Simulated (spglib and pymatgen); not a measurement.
Given:

```
BiPt2Pb
1.0
    4.36261     0.00000     0.00000
   -2.18130     3.77813     0.00000
    0.00000     0.00000     5.52422
Bi Pt Pb
1 2 1
Direct
  0.00000   0.00000   0.00000
  0.66667   0.33333   0.25019
  0.66667   0.33333   0.74981
  0.33333   0.66667   0.50000
```

Problem. What is the symmetry of this crystal? Give space group, standard cell and sites.

Solution. Hexagonal, point group -6m2, Pearson symbol hP4; the primitive cell holds 4 atoms. Sites, in one of the equivalent choices of origin:

Space group P-6m2 (No. 187); a = b = 4.363 Å, c = 5.524 Å, α = β = 90.00°, γ = 120.00°

```csv
atom,site,symmetry,x,y,z
Bi,1a,-6m2,0.0000,0.0000,0.0000
Pt,2i,3m.,0.6667,0.3333,0.2502
Pb,1d,-6m2,0.3333,0.6667,0.5000
```

The structure is the DFT-relaxed one (GGA, GGA+U or r2SCAN) of Materials Project entry mp-1227397. (spglib and pymatgen; tolerance 0.01 Å.)
